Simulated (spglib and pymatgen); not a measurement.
Space group Cmce (No. 64); a = 5.730 Å, b = 5.716 Å, c = 20.504 Å, α = β = γ = 90.00°

| atom | site | symmetry | x | y | z |
|---|---|---|---|---|---|
| Gd | 8f | m.. | 0.0000 | 0.2628 | 0.3828 |
| As | 8f | m.. | 0.0000 | 0.2630 | 0.1547 |
| As | 8d | 2.. | 0.2728 | 0.0000 | 0.0000 |
| Au | 8e | .2. | 0.2500 | 0.0159 | 0.2500 |

The cell is strained by -3 % along [010]; perpendicular directions and fractional coordinates are kept.

Question: What space group results, and how do the sites split?

Answer: Orthorhombic, point group mmm (order 8, from 8), Pearson symbol oS32. Sites in one of the equivalent settings:

Space group Cmce (No. 64); a = 5.7296 Å, b = 5.5443 Å, c = 20.5042 Å, α = 90.00°, β = 90.00°, γ = 90.00°

| atom | site | symmetry | x | y | z |
|---|---|---|---|---|---|
| Gd | 8f | m.. | 0.0000 | 0.2628 | 0.3828 |
| As | 8f | m.. | 0.0000 | 0.2630 | 0.1547 |
| As | 8d | 2.. | 0.2728 | 0.0000 | 0.0000 |
| Au | 8e | .2. | 0.2500 | 0.0159 | 0.2500 |

Coordinates from mp-1189241 of the Materials Project (computed, not measured). (spglib and pymatgen; tolerance 0.01 Å.)
